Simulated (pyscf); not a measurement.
`[AlH2][Cl]` + `[H]` [doublet] → `[ClH]` + `[AlH2]` [doublet] (atom transfer; doublet surface; Al–Cl broken, Cl–H formed). PySCF, gas phase, ωB97X-D3(BJ)/def2-SVP geometries. MP2 and CC: frozen core, UHF for open shells. ΔMP2 is the change of the MP2 total energy from the triple- to the quadruple-zeta basis. Energies in kcal/mol from the separated reactants.

```
level                             barrier  reaction energy
--------------------------------  -------  ---------------
ωB97X-D3(BJ)/def2-TZVP               24.3            +19.8
PBE/def2-TZVP                        10.3            +13.6
PBE0-D3(BJ)/def2-TZVP                15.4            +15.3
HF/def2-TZVP                         39.5            +19.5
CCSD/def2-TZVPP                      23.7            +13.9
CCSD(T)/def2-TZVPP                   22.3            +14.6
CCSD(T)/def2-TZVPP + ΔMP2(QZVPP)     21.6            +15.3
```

Of the functionals in the table, ωB97X-D3(BJ) is closest to CCSD(T)/def2-TZVPP + ΔMP2(QZVPP) in the barrier (2.6 kcal/mol apart) and PBE least close (11.4 kcal/mol); that level has limits of its own. On the product side the descent ends in a complex, 7.3 kcal/mol under the separated species and 11.7 kcal/mol under the saddle at ωB97X-D3(BJ)/def2-TZVP. At PBE the saddle lies under the separated products, which points to a path from their complex (located at ωB97X-D3(BJ) alone), and parting the products costs more than the saddle. The same reactants have a lower exit, to [HAl–Cl]• + H₂ (barrier +3.4 kcal/mol at ωB97M-D3(BJ), against +22.4 kcal/mol here). This is the saddle that the search found; another between the same sides may lie lower. The angle at the transferred Cl is 131°. The CCSD(T) − MP2 part came from the unnamed code, without density fitting, on the same reference.
